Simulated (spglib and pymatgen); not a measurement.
**Er₃Ge₃Ru₂: one structure**

```yaml
crystal:
  lattice:
    - [2.11137, -5.35541, 0.00000]
    - [2.11137, 5.35541, 0.00000]
    - [0.00000, 0.00000, 13.79059]
  atoms:
    - { symbol: Er, position: [0.92140, 0.07860, 0.38720] }
    - { symbol: Er, position: [0.07860, 0.92140, 0.61280] }
    - { symbol: Er, position: [0.07860, 0.92140, 0.88720] }
    - { symbol: Er, position: [0.92140, 0.07860, 0.11280] }
    - { symbol: Er, position: [0.64748, 0.35252, 0.25000] }
    - { symbol: Er, position: [0.35252, 0.64748, 0.75000] }
    - { symbol: Ge, position: [0.61606, 0.38394, 0.45941] }
    - { symbol: Ge, position: [0.38394, 0.61606, 0.54059] }
    - { symbol: Ge, position: [0.38394, 0.61606, 0.95941] }
    - { symbol: Ge, position: [0.61606, 0.38394, 0.04059] }
    - { symbol: Ge, position: [0.33713, 0.66287, 0.25000] }
    - { symbol: Ge, position: [0.66287, 0.33713, 0.75000] }
    - { symbol: Ru, position: [0.78686, 0.21314, 0.91745] }
    - { symbol: Ru, position: [0.21314, 0.78686, 0.08255] }
    - { symbol: Ru, position: [0.21314, 0.78686, 0.41745] }
    - { symbol: Ru, position: [0.78686, 0.21314, 0.58255] }
```

Q: Convert this structure to an XYZ file.

A: 
```xyz
16
Lattice="2.1114 -5.3554 0.0000 2.1114 5.3554 0.0000 0.0000 0.0000 13.7906" Properties=species:S:1:pos:R:3 pbc="T T T"
Er     2.1114    -4.5135     5.3397
Er     2.1114     4.5135     8.4509
Er     2.1114     4.5135    12.2350
Er     2.1114    -4.5135     1.5556
Er     2.1114    -1.5796     3.4476
Er     2.1114     1.5796    10.3429
Ge     2.1114    -1.2431     6.3355
Ge     2.1114     1.2431     7.4551
Ge     2.1114     1.2431    13.2308
Ge     2.1114    -1.2431     0.5598
Ge     2.1114     1.7445     3.4476
Ge     2.1114    -1.7445    10.3429
Ru     2.1114    -3.0725    12.6522
Ru     2.1114     3.0725     1.1384
Ru     2.1114     3.0725     5.7569
Ru     2.1114    -3.0725     8.0337
```

Coordinates from mp-1105754 of the Materials Project (computed, not measured). Analysis: spglib and pymatgen, 0.01 Å.
